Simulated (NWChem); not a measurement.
|  | SMILES | formula | geometry optimised at |
|---|---|---|---|
| A | C/C(F)=C\Cl | C3H4ClF | B3LYP/6-31G* (spherical d) |
| B | CC(F)=C(F)F | C3H3F3 | B3LYP/6-31G* (spherical d) |
| C | C(/C(F)F)=C/F | C3H3F3 | B3LYP/6-31G* (spherical d) |
| D | C=C(F)C(F)F | C3H3F3 | B3LYP/6-31G* (spherical d) |

Q: Rank by dipole moment, lowest first, as NWChem gives it at r2SCAN/def2-SVP. Flexible species stand in one conformer each, which need not be the lowest.

A: A (0.98 D), D (1.52 D), B (1.85 D), C (2.19 D)
